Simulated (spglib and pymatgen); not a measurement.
```cif
data_O12V4W2
_chemical_formula_sum 'V4 W2 O12'
_space_group_name_H-M_alt 'P42/mnm'
_space_group_IT_number 136
_space_group_name_Hall '-P 4n 2n'
_cell_length_a 4.63052
_cell_length_b 4.63052
_cell_length_c 8.89454
_cell_angle_alpha 90.000
_cell_angle_beta 90.000
_cell_angle_gamma 90.000
loop_
_atom_site_label
_atom_site_type_symbol
_atom_site_symmetry_multiplicity
_atom_site_Wyckoff_symbol
_atom_site_fract_x
_atom_site_fract_y
_atom_site_fract_z
_atom_site_occupancy
V1 V 4 e 0.00000 0.00000 0.33324 1
W1 W 2 a 0.00000 0.00000 0.00000 1
O1 O 4 f 0.29512 0.29512 0.00000 1
O2 O 8 j 0.30040 0.30040 0.33970 1
```

Q: Describe the stacking of atomic layers parallel to (110) and the surface mesh of an ideal cut.

A: Surface mesh 6.549 Å × 8.895 Å, angle 90.0°, area 58.25 Å². The stacking repeats (up to a lateral shift) every 3.274 Å. Layers (atoms within 0.1 Å grouped), per mesh:

```csv
layer,height (Å),atoms,gap to next (Å)
1,0.00,V4 W2 O6,1.32
2,1.32,O3,0.64
3,1.96,O3,1.32
```

Coordinates from mp-20312 of the Materials Project (computed, not measured). (spglib and pymatgen; tolerance 0.01 Å.)
